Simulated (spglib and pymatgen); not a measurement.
Space group Pbam (No. 55); a = 8.0640 Å, b = 18.2618 Å, c = 3.6485 Å, α = β = γ = 90.00°

| atom | site | symmetry | x | y | z |
|---|---|---|---|---|---|
| Tb | 2a | ..2/m | 0.0000 | 0.0000 | 0.0000 |
| Tb | 4g | ..m | 0.2432 | 0.2197 | 0.0000 |
| Tb | 4g | ..m | 0.1175 | 0.4172 | 0.0000 |
| In | 4h | ..m | 0.2902 | 0.0690 | 0.5000 |
| In | 4h | ..m | 0.4238 | 0.3499 | 0.5000 |
| Pd | 4h | ..m | 0.0273 | 0.3046 | 0.5000 |

All Tb atoms are moved by 0.15 Å along [010], the rest is kept.

Task: Give the symmetry of the changed crystal and its independent sites.

Result: Orthorhombic, point group mm2 (order 4, from 8), Pearson symbol oP22. Geometry alone; nothing is said of energy. Sites in one of the equivalent settings:

Space group Pmc2₁ (No. 26); a = 3.6485 Å, b = 8.0640 Å, c = 18.2618 Å, α = β = γ = 90.00°

```json
[
 {"atom": "Tb", "site": "2a", "symmetry": "m..", "x": "0.0000", "y": "0.2500", "z": "0.5082"},
 {"atom": "Tb", "site": "2a", "symmetry": "m..", "x": "0.0000", "y": "0.4932", "z": "0.2885"},
 {"atom": "Tb", "site": "2a", "symmetry": "m..", "x": "0.0000", "y": "0.0068", "z": "0.7279"},
 {"atom": "Tb", "site": "2a", "symmetry": "m..", "x": "0.0000", "y": "0.3675", "z": "0.0910"},
 {"atom": "Tb", "site": "2a", "symmetry": "m..", "x": "0.0000", "y": "0.1325", "z": "0.9254"},
 {"atom": "In", "site": "2b", "symmetry": "m..", "x": "0.5000", "y": "0.5402", "z": "0.4310"},
 {"atom": "In", "site": "2b", "symmetry": "m..", "x": "0.5000", "y": "0.0402", "z": "0.0690"},
 {"atom": "In", "site": "2b", "symmetry": "m..", "x": "0.5000", "y": "0.6738", "z": "0.1501"},
 {"atom": "In", "site": "2b", "symmetry": "m..", "x": "0.5000", "y": "0.1738", "z": "0.3499"},
 {"atom": "Pd", "site": "2b", "symmetry": "m..", "x": "0.5000", "y": "0.2773", "z": "0.1954"},
 {"atom": "Pd", "site": "2b", "symmetry": "m..", "x": "0.5000", "y": "0.2227", "z": "0.8046"}
]
```

Coordinates from mp-1192980 of the Materials Project (computed, not measured). Analysis: spglib and pymatgen, 0.01 Å.
